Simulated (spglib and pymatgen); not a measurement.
## CeYIn$_{6}$ in P4/mmm

Space group P4/mmm (No. 123); a = b = 4.6854 Å, c = 9.2496 Å, α = β = γ = 90.00°

```
atom  site  symmetry       x       y       z
----  ----  --------  ------  ------  ------
Ce      1a     4/mmm  0.0000  0.0000  0.0000
Y       1b     4/mmm  0.0000  0.0000  0.5000
In      1c     4/mmm  0.5000  0.5000  0.0000
In      1d     4/mmm  0.5000  0.5000  0.5000
In      4i      2mm.  0.0000  0.5000  0.2532
```

The cell is strained by +2 % along [001]; perpendicular directions and fractional coordinates are kept.

Problem. Which space group has the crystal after this change?

Solution. Tetragonal, point group 4/mmm (order 16, from 16), Pearson symbol tP8. (No energy is implied.) Sites in one of the equivalent settings:

Space group P4/mmm (No. 123); a = b = 4.6854 Å, c = 9.4346 Å, α = β = γ = 90.00°

```
atom  site  symmetry       x       y       z
----  ----  --------  ------  ------  ------
Ce      1a     4/mmm  0.0000  0.0000  0.0000
Y       1b     4/mmm  0.0000  0.0000  0.5000
In      1c     4/mmm  0.5000  0.5000  0.0000
In      1d     4/mmm  0.5000  0.5000  0.5000
In      4i      2mm.  0.0000  0.5000  0.2532
```

Structure: Materials Project mp-1226769, relaxed with DFT. (spglib and pymatgen; tolerance 0.01 Å.)
